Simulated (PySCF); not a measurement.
Gas-phase reaction: 2 SiCl + Cl₂ + 2 O ⇌ 2 SiOCl₂

Energies from PySCF (xtb for GFN2), thermal terms from the rigid-rotor harmonic-oscillator model, ideal gas at 1 bar. † marks an energy on the PBE0/def2-TZVP geometry and frequencies; other levels use their own. MP2 and CCSD(T) freeze the core. 6-31G* has spherical d functions here. Open shells (unrestricted): SiCl (multiplicity 2), O (multiplicity 3); the rest are closed-shell singlets. GFN2 has no spin-polarisation term. Spin-orbit splitting is ignored; it lowers the true energy and changes the entropy of SiCl, O. SiOCl₂: computed as isolated molecules; such fragments, hydroxides, amides, oligomers or adducts are transient or little studied in the gas. MP2 isn't extrapolated to the basis-set limit. CCSD(T) isn't extrapolated to the basis-set limit.

| level | ΔH°(298 K), kJ |
|---|---|
| CCSD(T)/def2-TZVPP† | -1654 |
| GFN2-xTB | -2550 |
| HF/6-31G* | -1056 |
| MP2/def2-SVP† | -1672 |
| PBE/def2-SVP | ___ |
| PBE0/def2-QZVP† | ___ |
| PBE0/def2-SVP† | ___ |
| LDA/def2-TZVP† | ___ |

Q: Complete the blanks.

A: 
- PBE/def2-SVP, ΔH°(298 K), kJ: -1691
- PBE0/def2-QZVP†, ΔH°(298 K), kJ: -1656
- PBE0/def2-SVP†, ΔH°(298 K), kJ: -1603
- LDA/def2-TZVP†, ΔH°(298 K), kJ: -1971
